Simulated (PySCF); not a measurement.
Gas-phase reaction: 4 H₃SiOH → 3 SiH₄ + H₂O + SiO(OH)₂

Method: PySCF energies (xtb for GFN2) plus ideal-gas RRHO corrections (1 bar). † marks an energy on the PBE0/def2-TZVP geometry and frequencies; other levels use their own. 6-31G* has spherical d functions here. All species are closed-shell singlets. B3LYP is the form with VWN-RPA correlation. H₃SiOH, SiO(OH)₂: computed as isolated molecules; such fragments, hydroxides, amides, oligomers or adducts are transient or little studied in the gas. The harmonic model lacks anharmonicity and excited electronic states, which grow with temperature; levels with a mode under 35 cm⁻¹ are left out. Internal rotation in H₃SiOH, SiO(OH)₂ is treated as a harmonic vibration of one conformer, which makes the entropy rough.

ΔH° and ΔS° at 298 K: B3LYP/6-31G* 160 kJ, 70 J/K; GFN2-xTB 201 kJ, 72 J/K; HF/def2-TZVP† 209 kJ, 63 J/K.

Q: With the heat capacities included, give log10 K (1 bar) at 500, 600, 800, 1000, 1200 K from B3LYP/6-31G*, GFN2-xTB, HF/def2-TZVP†.

A: 
```
T (K)  B3LYP/6-31G*  GFN2-xTB  HF/def2-TZVP†
-----  ------------  --------  -------------
500           -13.1     -17.3          -18.5
600           -10.3     -13.8          -14.9
800            -6.9      -9.5          -10.4
1000           -4.8      -7.0           -7.8
1200           -3.5      -5.4           -6.0
```
